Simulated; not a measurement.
The system is TiClO, space group Pmmn.

```xyz
12
Lattice="6.7600 0.0000 0.0000 0.0000 3.7900 0.0000 0.0000 0.0000 8.0300" Properties=species:S:1:pos:R:3 pbc="T T T"
Ti    0.0000    1.8950    0.9797
Ti    3.3800    1.8950    0.9797
Ti    1.6900    0.0000    7.0503
Ti    5.0700    0.0000    7.0503
Cl    1.6900    1.8950    2.5696
Cl    5.0700    1.8950    2.5696
Cl    0.0000    0.0000    5.4604
Cl    3.3800    0.0000    5.4604
O     1.6900    1.8950    7.5080
O     5.0700    1.8950    7.5080
O     0.0000    0.0000    0.5220
O     3.3800    0.0000    0.5220
```

Method: PBEsol with U = 3 eV on Ti d; plane-wave spin-polarised DFT, collinear, default PAW files, exchange couplings from one run's states. Settings: cutoff 420 eV, 4×6×4 k-mesh, Fermi-Dirac occupations, smearing width 0.1 eV, search for lower states off, 4×8×4 mesh for the sums, bands up to c100, starting moments 0.7 -0.7 0.7 -0.7 0 0 0 0 0 0 0 0 μB. Functional: PBEsol with U = 3 eV on Ti d. Couplings at constrained moments. The cell is a database entry; whether it is the phase that this substance takes at low temperature was not checked, so the results belong to this structure alone. Left out of this account: 5 Monte Carlo runs that failed a check (kept pairs that miss the full mean field or do not join the spins in all directions, a cold end out of equilibrium, or a doubtful anisotropy). The program's own search for lower states was off in the run that this rests on.

The database entry behind the starting cell differs from later determinations by our own check (old inner coordinates), so it need not match the best structure at ambient conditions.

Question: Predict the J_ij.

The strongest coupling is negative, which favours opposed moments, and the two atoms that it joins are opposed in this run. The largest J_ij, -5.75 meV, joins Ti and Ti at 3.38 Å; values above a tenth of it reach out to 3.38 Å.

J_ij by shell of neighbours. Convention: E = -sum over ordered pairs i != j of J_ij e_i.e_j, unit vectors, each pair twice; J > 0 favours parallel moments.

```tsv
from	to	distance (Å)	count	J_ij (meV)
Ti1	Ti	3.21	2	-0.105
Ti1	Ti	3.21	2	0.068
Ti1	Ti	3.38	2	-5.75
Ti1	Ti	3.79	2	0.0687
Ti1	Ti	5.08	4	-0.00313
Ti1	Ti	5.76	2	0.0283
Ti1	Ti	5.76	2	0.0350
Ti1	Ti	6.25	2	0.0133
Ti1	Ti	6.25	2	0.0135
Ti1	Ti	6.58	4	0.00605
Ti1	Ti	6.76	2	0.0333
Ti1	Ti	7.58	2	0.0037
Ti1	Ti	7.75	4	2.9e-4
Ti1	Ti	7.87	4	9.3e-4
Ti1	Ti	8.03	2	2.2e-4
Ti1	Ti	8.13	4	0.00169
Ti1	Ti	8.30	4	-1.4e-4
Ti1	Ti	8.49	4	-2.0e-5
Ti1	Ti	8.71	4	-1.0e-5
Ti1	Ti	8.88	8	3.6e-4
Ti1	Ti	9.50	8	9.5e-5
Ti1	Ti	9.74	4	0
Ti1	Ti	9.82	4	-3.6e-4
Ti1	Ti	10.14	2	-3.8e-4
Ti1	Ti	10.16	4	-1.0e-5
Ti1	Ti	10.31	4	0
```

Wall times in the study that this comes from, which may hold more runs than are used here (TiClO), all on 8 threads of Intel Xeon at 2.70GHz, shared host:

| run | level | atoms | k-mesh | cutoff | runs | wall time |
| --- | --- | --- | --- | --- | --- | --- |
| SCF | PBEsol+U, spin-polarised | 6 | 8×6×4 | 420 eV | 4 | 9.8 to 36 s each |
| SCF | PBEsol+U, spin-polarised | 12 | 5×6×3 | 420 eV | 2 | 11 to 17 s each |
| SCF | PBEsol+U, spin-polarised | 12 | 8×3×4 | 420 eV | 2 | 17 to 18 s each |
| SCF | PBEsol+U, spin-polarised | 12 | 4×6×4 | 420 eV | 1 | 17 s |
| SCF, exchange couplings and bands, from a saved state | PBEsol+U, spin-polarised | 12 | 4×6×4 | 420 eV | 6 | 46 s to 18 min each |
| SCF, exchange couplings and bands, from a saved state | PBEsol, spin-polarised | 12 | 4×6×4 | 420 eV | 1 | 8.7 min |
| SCF, exchange couplings and bands, from a saved state (altered settings) | PBEsol+U, spin-polarised | 12 | 4×6×4 | 420 eV | 2 | 41 to 55 s each |
| SCF, exchange couplings and bands, from a saved state | PBEsol+U, spin-polarised | 12 | 5×6×3 | 420 eV | 1 | 79 s |
| SCF (altered settings) | PBEsol, spin-polarised | 6 | 8×6×4 | 420 eV | 1 | 2.2 s |
| SCF, exchange couplings and bands, from a saved state | LDA+U, spin-polarised | 12 | 4×6×4 | 420 eV | 1 | 18 min |
| SCF, exchange couplings and bands, from a saved state (altered settings) | PBEsol+U, spin-polarised | 12 | 4×6×4 | 200 eV | 1 | 34 s |

Each time is that of one step. Some steps read the files of earlier runs, which need not all be listed here.

[Logs and program files are shortened in this print: banners, set-up blocks, solver, clock and traceback lines can be left out without a mark of their own.]

[Logs are printed without paths, hosts, clocks, repeated set-up lines and the standing remarks that a program may print on its own settings, such as how far it seeks lower states.]

[Hosts, paths, dates, database ids (printed as entryN), source tags and the programs' standing remarks are cut or masked in the printed files.]

[Where a cell is said to come from a database of computed structures, the database is the Materials Project.]
